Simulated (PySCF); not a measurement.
Gas-phase reaction: CCl₄ ⇌ CCl₂ + Cl₂

Method: PySCF energies (xtb for GFN2) plus ideal-gas RRHO corrections (1 bar). Table values come from the NASA 1993 polynomials. † marks an energy on the PBE0/def2-TZVP geometry and frequencies; other levels use their own. CCSD(T) freezes the core. All species are closed-shell singlets. B3LYP is the form with VWN-RPA correlation. CCSD(T) isn't extrapolated to the basis-set limit; its ΔH°(298 K) is 341.3 kJ in def2-SVP and 319.1 kJ in def2-TZVPP. The harmonic model lacks anharmonicity and excited electronic states, which grow with temperature; levels with a mode under 35 cm⁻¹ are left out. The table's entry may be an old estimate for CCl₂ (not checked at source). Warning, large T1 diagnostic: CCl₂ (CCSD(T)/def2-SVP†).

log10 K (1 bar standard state):

| T (K) | table | B3LYP/def2-TZVP† | CCSD(T)/def2-SVP† | GFN2-xTB |
|---|---|---|---|---|
| 500 | -25.6 | -20.7 | -26.4 | -19.3 |
| 600 | -19.8 | -15.7 | -20.5 | -14.7 |
| 800 | -12.6 | -9.5 | -13.1 | -8.9 |
| 1200 | -5.5 | -3.4 | -5.8 | -3.2 |
| 2500 | 1.9 | 2.7 | 1.6 | 2.5 |
Ten kJ in ΔG° is worth 1.04 decades in K at 500 K and 0.21 at 2500 K.
